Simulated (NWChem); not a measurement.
Molecule: C₃H₇FSi; SMILES C/C=C/[SiH2]F

```xyz
12

C      0.2946     2.9365     0.0699
C     -0.2467     1.5427     0.2003
C      0.3088     0.4292    -0.3074
Si    -0.4805    -1.2340    -0.1056
F      0.4113    -2.1971     0.8468
H      1.2271     2.9581    -0.5030
H      0.4851     3.3734     1.0595
H     -0.4328     3.5935    -0.4258
H     -1.1788     1.4579     0.7639
H      1.2424     0.5313    -0.8655
H     -0.6192    -1.9363    -1.4094
H     -1.8131    -1.0495     0.5289
```
Atoms are numbered in this order, from 1.

Program: NWChem. Pople sets run with spherical d functions. All runs use the structure optimised with B3LYP/6-31G* (spherical d). GIAO values for the isolated, static molecule; σ is the absolute isotropic shielding.

Question: Taking PBE/IGLO-II as the yardstick, which of these has the fewest basis functions while keeping “σ C3 (ppm)” within 5 ppm of it: PBE/6-311G**; PBE/6-31G*; PBE/def2-SVP?

Answer: PBE/6-311G**.
| level | basis functions | σ C3 (ppm) |
|---|---|---|
| PBE/6-31G* | 88 | 71.9 |
| PBE/def2-SVP | 109 | 67.3 |
| PBE/6-311G** | 140 | 54.6 |
| PBE/IGLO-II | 165 | 50.9 |

The yardstick is one finite set, not the basis-set limit.
